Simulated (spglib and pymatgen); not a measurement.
# NaY₃SiS₇: a form to analyse

This cell was written in a non-standard basis with a shifted origin.

```xyz
24
Lattice="0.0000 0.0000 -5.7561 9.9851 0.0000 0.0000 14.9777 -8.6474 -5.7561" Properties=species:S:1:pos:R:3 pbc="T T T"
Na     2.7908    -0.7494    -1.3942
Na     2.7908    -0.7494    -4.2722
S     19.9050    -8.5553   -11.4507
S     14.2996    -5.2682    -7.2823
S     10.6395    -1.5909    -2.8165
S     12.7760    -6.5143   -10.0469
S     23.0784    -8.4568    -7.2823
S     15.9716    -7.9673    -5.6946
S      4.5878    -2.1789    -2.8165
S     18.1080    -7.1258    -8.5726
S     16.2450    -4.8779    -4.4043
S      9.6243    -4.3283    -4.4043
S     10.9351    -5.8179    -7.2823
S      7.7834    -3.6318    -7.1688
S      7.4661    -1.6894    -4.4043
S     12.4365    -3.0204    -5.6946
Si     7.7834    -3.6318    -3.5341
Si    12.7760    -6.5143    -6.4122
Y     12.2766    -3.8816    -3.0297
Y     15.3056    -7.3982    -8.7858
Y     18.2679    -6.2645    -5.9078
Y      9.8137    -1.8831    -5.9078
Y     20.7308    -8.2631    -8.7858
Y      5.2538    -2.7480    -5.9078
```

Find the space group, the conventional cell and the occupied Wyckoff positions.

Hexagonal, point group 6, Pearson symbol hP24; the primitive cell holds 24 atoms. Sites, in one of the equivalent choices of origin:

Space group P6₃ (No. 173); a = 9.985 Å, b = 9.985 Å, c = 5.756 Å, α = 90.00°, β = 90.00°, γ = 120.00°

```
atom  site  symmetry       x       y       z
----  ----  --------  ------  ------  ------
Na      2a       3..  0.0000  0.0000  0.0379
Y       6c         1  0.3622  0.1311  0.2538
Si      2b       3..  0.3333  0.6667  0.1661
S       6c         1  0.1653  0.2626  0.2908
S       6c         1  0.1087  0.5226  0.0150
S       2b       3..  0.6667  0.3333  0.0347
```

The structure is the DFT-relaxed one (GGA, GGA+U or r2SCAN) of Materials Project entry mp-7220. Analysis: spglib and pymatgen, 0.01 Å.
